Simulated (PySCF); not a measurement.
Gas-phase reaction: SnH3F + F2 = SnHF3 + H2

Energies from PySCF, thermal terms from the rigid-rotor harmonic-oscillator model, ideal gas at 1 bar. † marks an energy on the PBE0/def2-TZVP geometry and frequencies. MP2 and CCSD(T) freeze the core. All species are closed-shell singlets. Sn: scalar-relativistic def2 core potential, no spin-orbit coupling. SnH3F, SnHF3: computed as isolated molecules; such fragments, hydroxides, amides, oligomers or adducts are transient or little studied in the gas. MP2 isn't extrapolated to the basis-set limit; its ΔH°(298 K) is -634.2 kJ in def2-SVP and -655.7 kJ in def2-TZVPP. CCSD(T) isn't extrapolated to the basis-set limit; its ΔH°(298 K) is -588.5 kJ in def2-SVP and -616.0 kJ in def2-TZVPP. The harmonic model lacks anharmonicity and excited electronic states, which grow with temperature; levels with a mode under 35 cm⁻¹ are left out.

ΔH° and ΔS° at 298 K: BLYP/def2-TZVP† -601 kJ, -24 J/K; CCSD(T)/def2-SVP† -588 kJ, -24 J/K; MP2/def2-TZVPP† -656 kJ, -24 J/K.

Problem. With the heat capacities included, give log10 K (1 bar) at 1200, 1400, 1600, 1800, 2000 K from BLYP/def2-TZVP†, CCSD(T)/def2-SVP†, MP2/def2-TZVPP†.

Solution. 
```csv
T (K),BLYP/def2-TZVP†,CCSD(T)/def2-SVP†,MP2/def2-TZVPP†
1200,25.3,24.8,27.7
1400,21.6,21.2,23.7
1600,18.9,18.5,20.7
1800,16.7,16.3,18.3
2000,15.0,14.7,16.4
```
